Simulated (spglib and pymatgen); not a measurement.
```cif
data_Cl36Sc21
_chemical_formula_sum 'Sc21 Cl36'
_space_group_name_H-M_alt 'R-3 :H'
_space_group_IT_number 148
_space_group_name_Hall '-R 3'
_cell_length_a 13.07140
_cell_length_b 13.07140
_cell_length_c 9.00546
_cell_angle_alpha 90.000
_cell_angle_beta 90.000
_cell_angle_gamma 120.000
loop_
_atom_site_label
_atom_site_type_symbol
_atom_site_symmetry_multiplicity
_atom_site_Wyckoff_symbol
_atom_site_fract_x
_atom_site_fract_y
_atom_site_fract_z
_atom_site_occupancy
Sc1 Sc 3 b 0.00000 0.00000 0.50000 1
Sc2 Sc 18 f 0.16086 0.11764 0.14475 1
Cl1 Cl 18 f 0.04961 0.17748 0.33285 1
Cl2 Cl 18 f 0.31122 0.08219 0.00732 1
```

### Question
State what symmetry allows for the dielectric, piezoelectric and elastic tensors.

### Answer
Point group: -3
Centre of inversion: yes
Chiral (Sohncke) group: no
Spontaneous polarisation: forbidden
Dielectric tensor: 2 independent; non-zero ε11, ε22, ε33
Piezoelectric tensor: all zero
Elastic tensor: 7 independent; non-zero C11, C12, C13, C14, C15, C22, C23, C24, C25, C33, C44, C46, C55, C56, C66

(Cartesian frame: a along x, b in the xy plane; Voigt indices.)

Coordinates from mp-23186 of the Materials Project (computed, not measured). By spglib and pymatgen, symprec 0.01 Å.
